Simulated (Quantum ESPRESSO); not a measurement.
# Input and output of a self-consistent single point for ZrO2 (P2_1/c, 12 atoms in the cell) (Quantum ESPRESSO)

Computed with PBE, GBRV 1.5 ultrasoft (PBE) pseudopotentials (plane waves; Quantum ESPRESSO).

Input:

```fortran
&control
 calculation = 'scf'
 prefix = 'run'
 outdir = './out'
 pseudo_dir = './'
 verbosity = 'high'
 tprnfor = .true.
 tstress = .true.
/
&system
 ibrav = -12
 celldm(1) = 9.653921021
 celldm(2) = 1.01438114095
 celldm(3) = 1.03409196387
 celldm(5) = -0.16396139592
 nat = 12
 ntyp = 2
 ecutwfc = 40
 ecutrho = 320
 occupations = 'smearing'
 smearing = 'fd'
 degauss = 0.0036749
/
&electrons
 conv_thr = 1e-10
 mixing_beta = 0.4
/
ATOMIC_SPECIES
Zr    91.2240  zr_pbe_v1.uspp.F.UPF
O     15.9990  o_pbe_v1.2.uspp.F.UPF
ATOMIC_POSITIONS angstrom
Zr    3.012443343    4.963677359    4.119015472
Zr    1.230016657    0.218425641    1.092289528
Zr    0.796929157    2.372625859    3.697942028
Zr    3.445530843    2.809477141    1.513362972
O    -0.377335822    0.861731908    4.397455498
O     4.619795822    4.320371092    0.813849502
O     4.186708322    3.452783408    3.419502002
O     0.055751678    1.729319592    1.791802998
O     2.794789150    1.333976954    0.111521927
O     1.447670850    3.848126046    5.099783073
O     1.880758351    3.925028454    2.494130573
O     2.361701650    1.257074546    2.717174427
K_POINTS automatic
3 3 3  0 0 0
```

The program printed (abridged):

```
     G-vector sticks info
     --------------------
     sticks:   dense  smooth     PW     G-vecs:    dense   smooth      PW
     Sum        2405    1205    345                89991    31825    4775

     bravais-lattice index     =          -12
     lattice parameter (alat)  =       9.6539  a.u.
     unit-cell volume          =     931.0093 (a.u.)^3
     number of atoms/cell      =           12
     number of atomic types    =            2
     number of electrons       =        96.00
     number of Kohn-Sham states=           58
     kinetic-energy cutoff     =      40.0000  Ry
     charge density cutoff     =     320.0000  Ry
     scf convergence threshold =      1.0E-10
     mixing beta               =       0.4000
     number of iterations used =            8  plain     mixing
     Exchange-correlation= SLA  PW   PBE  PBE
                           (   1   4   3   4   0   0   0)

     crystal axes: (cart. coord. in units of alat)
               a(1) = (   1.000000   0.000000   0.000000 )
               a(2) = (   0.000000   1.014381   0.000000 )
               a(3) = (  -0.169551   0.000000   1.020097 )

     reciprocal axes: (cart. coord. in units 2 pi/alat)
               b(1) = (  1.000000 -0.000000  0.166211 )
               b(2) = (  0.000000  0.985823 -0.000000 )
               b(3) = (  0.000000  0.000000  0.980299 )

     ./zr_pbe_v1.uspp.F.UPF
     Pseudo is Ultrasoft + core correction, Zval = 12.0
     Using radial grid of  887 points,  6 beta functions with:
     Q(r) pseudized with  6 coefficients,  rinner =    1.200   1.200   1.200
                                                       1.200   1.200

     ./o_pbe_v1.2.uspp.F.UPF
     Pseudo is Ultrasoft + core correction, Zval =  6.0
     Using radial grid of  737 points,  5 beta functions with:
     Q(r) pseudized with  8 coefficients,  rinner =    0.900   0.900   0.900
                                                       0.900   0.900

   [... lines left out ...]
        12        O      tau(  12) = (  0.5507000  0.2425800  0.5214000  )

     number of k points=    10  Fermi-Dirac smearing, width (Ry)=  0.0037
                       cart. coord. in units 2pi/alat
        k(    1) = (   0.0000000   0.0000000   0.0000000), wk =   0.0740741
        k(    2) = (   0.0000000   0.0000000   0.3267662), wk =   0.1481481
        k(    3) = (   0.0000000   0.3286076   0.0000000), wk =   0.1481481
        k(    4) = (   0.0000000   0.3286076   0.3267662), wk =   0.2962963
        k(    5) = (   0.3333333   0.0000000   0.0554036), wk =   0.1481481
        k(    6) = (   0.3333333   0.0000000   0.3821698), wk =   0.1481481
        k(    7) = (   0.3333333   0.0000000  -0.2713626), wk =   0.1481481
        k(    8) = (   0.3333333   0.3286076   0.0554036), wk =   0.2962963
        k(    9) = (   0.3333333   0.3286076   0.3821698), wk =   0.2962963
        k(   10) = (   0.3333333   0.3286076  -0.2713626), wk =   0.2962963

     Dense  grid:    89991 G-vectors     FFT dimensions: (  60,  60,  60)

     Smooth grid:    31825 G-vectors     FFT dimensions: (  40,  40,  48)

     Initial potential from superposition of free atoms

     starting charge      95.9914, renormalised to      96.0000

     negative rho (up, down):  2.433E-01 0.000E+00
     Self-consistent Calculation

     iteration #  1     ecut=    40.00 Ry     beta= 0.40
     Davidson diagonalization with overlap

---- Real-time Memory Report at c_bands before calling an iterative solver
           333 MiB given to the printing process from OS
           101 MiB allocation reported by mallinfo(arena+hblkhd)
------------------
     ethr =  1.00E-02,  avg # of iterations =  2.0

     negative rho (up, down):  2.494E-01 0.000E+00

     total energy              =    -655.62264403 Ry
     estimated scf accuracy    <       4.46790179 Ry

     iteration #  2     ecut=    40.00 Ry     beta= 0.40
     Davidson diagonalization with overlap

---- Real-time Memory Report at c_bands before calling an iterative solver
           394 MiB given to the printing process from OS
           134 MiB allocation reported by mallinfo(arena+hblkhd)
------------------
     ethr =  4.65E-03,  avg # of iterations =  2.3

     negative rho (up, down):  2.543E-01 0.000E+00

     total energy              =    -656.81735543 Ry
   [... lines left out ...]
     estimated scf accuracy    <       0.05371500 Ry

   [... 9 blocks of this kind left out ...]

     iteration # 13     ecut=    40.00 Ry     beta= 0.40
     Davidson diagonalization with overlap

---- Real-time Memory Report at c_bands before calling an iterative solver
           408 MiB given to the printing process from OS
           142 MiB allocation reported by mallinfo(arena+hblkhd)
------------------
     ethr =  3.63E-12,  avg # of iterations =  2.0

     negative rho (up, down):  2.609E-01 0.000E+00

     total energy              =    -656.85840003 Ry
     estimated scf accuracy    <          3.2E-10 Ry

     iteration # 14     ecut=    40.00 Ry     beta= 0.40
     Davidson diagonalization with overlap

---- Real-time Memory Report at c_bands before calling an iterative solver
           408 MiB given to the printing process from OS
           142 MiB allocation reported by mallinfo(arena+hblkhd)
------------------
     ethr =  3.34E-13,  avg # of iterations =  3.8

     negative rho (up, down):  2.609E-01 0.000E+00
     End of self-consistent calculation

          k = 0.0000 0.0000 0.0000 (  3947 PWs)   bands (ev):

   -36.5155 -36.4459 -36.4376 -36.4360 -15.2404 -15.1752 -15.1703 -14.8007
   -14.7021 -14.6440 -14.5765 -14.5414 -14.4994 -14.4673 -14.4205 -14.3340
    -6.7387  -5.7416  -5.5483  -5.4513  -4.9124  -4.7883  -4.5520  -4.4302
     5.7890   5.8141   6.2853   6.4330   6.4562   6.7975   7.6381   7.7812
     8.0670   8.2469   8.3466   8.3832   9.0266   9.0719   9.0841   9.1142
     9.2875   9.7360   9.7923  10.0754  10.2641  10.4025  10.7169  10.8787
    15.0179  15.3869  15.6915  15.9768  16.0268  16.4663  16.6131  16.8820
    16.9465  17.5821

     occupation numbers
     1.0000   1.0000   1.0000   1.0000   1.0000   1.0000   1.0000   1.0000
     1.0000   1.0000   1.0000   1.0000   1.0000   1.0000   1.0000   1.0000
     1.0000   1.0000   1.0000   1.0000   1.0000   1.0000   1.0000   1.0000
     1.0000   1.0000   1.0000   1.0000   1.0000   1.0000   1.0000   1.0000
     1.0000   1.0000   1.0000   1.0000   1.0000   1.0000   1.0000   1.0000
     1.0000   1.0000   1.0000   1.0000   1.0000   1.0000   1.0000   1.0000
     0.0000   0.0000   0.0000   0.0000   0.0000   0.0000   0.0000   0.0000
     0.0000   0.0000

          k = 0.0000 0.0000 0.3268 (  3986 PWs)   bands (ev):

   -36.4975 -36.4617 -36.4380 -36.4379 -15.1362 -15.0754 -15.0083 -14.8958
   -14.8639 -14.6376 -14.5664 -14.5576 -14.5182 -14.4862 -14.4540 -14.4434
    -6.3015  -5.6214  -5.5291  -5.4960  -4.9851  -4.8842  -4.7769  -4.5712
     6.0686   6.2961   6.4626   6.6667   7.0617   7.2423   7.3253   7.5517
     7.5730   8.2223   8.2696   8.3747   8.5600   8.6824   8.9547   9.1241
     9.4109   9.4640   9.6231   9.9364  10.3098  10.3290  10.3848  10.5490
    15.1434  15.3807  15.4527  15.7274  16.4802  16.4841  16.9338  16.9620
    17.1410  17.1935

     occupation numbers
     1.0000   1.0000   1.0000   1.0000   1.0000   1.0000   1.0000   1.0000
     1.0000   1.0000   1.0000   1.0000   1.0000   1.0000   1.0000   1.0000
     1.0000   1.0000   1.0000   1.0000   1.0000   1.0000   1.0000   1.0000
     1.0000   1.0000   1.0000   1.0000   1.0000   1.0000   1.0000   1.0000
   [... lines left out ...]
     the Fermi energy is    12.9167 ev
!    total energy              =    -656.85840003 Ry
   [... lines left out ...]

     Forces acting on atoms (cartesian axes, Ry/au):

     atom    1 type  1   force =    -0.00709147    0.00118964   -0.00375307
     atom    2 type  1   force =     0.00709147   -0.00118964    0.00375307
     atom    3 type  1   force =     0.00709147    0.00118964    0.00375307
     atom    4 type  1   force =    -0.00709147   -0.00118964   -0.00375307
     atom    5 type  2   force =    -0.00152766    0.00002709   -0.00385593
     atom    6 type  2   force =     0.00152766   -0.00002709    0.00385593
     atom    7 type  2   force =     0.00152766    0.00002709    0.00385593
     atom    8 type  2   force =    -0.00152766   -0.00002709   -0.00385593
     atom    9 type  2   force =     0.00521156   -0.00036707   -0.00082650
     atom   10 type  2   force =    -0.00521156    0.00036707    0.00082650
     atom   11 type  2   force =    -0.00521156   -0.00036707    0.00082650
     atom   12 type  2   force =     0.00521156    0.00036707   -0.00082650

     Total force =     0.021069     Total SCF correction =     0.000007

     negative rho (up, down):  2.609E-01 0.000E+00
          total   stress  (Ry/bohr**3)                   (kbar)     P=      101.36
   0.00070070   0.00000000   0.00003137          103.08        0.00        4.61
   0.00000000   0.00070172   0.00000000            0.00      103.23        0.00
   0.00003137   0.00000000   0.00066464            4.61        0.00       97.77

   JOB DONE.
```

The run converged in 14 iterations.

The starting cell comes from a database of computed structures (which also holds hypothetical and non-ambient phases and stackings), without a prior relaxation at this level. Its lattice was rescaled by a random factor within 2.5 % of one. With a pressure of about 10 GPa the cell is away from its equilibrium volume at this level.

Cost on one core of a shared machine: roughly 40 s.
